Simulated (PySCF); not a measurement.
p-xylylene, C8H8, SMILES C=c1ccc(=C)cc1 (GFN2-xTB optimised geometry):

```
16

C     -1.469    -2.361     0.000
C     -0.758    -1.218     0.000
C      0.690    -1.218     0.000
C      1.398    -0.080     0.000
C      0.758     1.218     0.000
C      1.469     2.361     0.000
C     -0.690     1.218     0.000
C     -1.398     0.080     0.000
H     -0.988    -3.325     0.000
H     -2.545    -2.356     0.000
H      1.185    -2.179     0.000
H      2.479    -0.100     0.000
H      0.988     3.325     0.000
H      2.545     2.356     0.000
H     -1.185     2.179     0.000
H     -2.479     0.100     0.000
```

Calculation: PBE0/def2-TZVP in PySCF.

Problem. What are the frontier orbital energies and the dipole moment?

Solution. HOMO-2 -8.81 eV, HOMO-1 -7.71 eV, HOMO -5.88 eV, LUMO -1.81 eV, LUMO+1 0.01 eV; dipole moment 0.00 D.

Meta-Löwdin charges at PBE0/def2-TZVP: C1 -0.28, C2 0.03, C3 -0.12, C4 -0.12, C5 0.03, C6 -0.28, C7 -0.12, C8 -0.12, H9 0.12, H10 0.12, H11 0.12, H12 0.12, H13 0.12, H14 0.12, H15 0.12, H16 0.12.
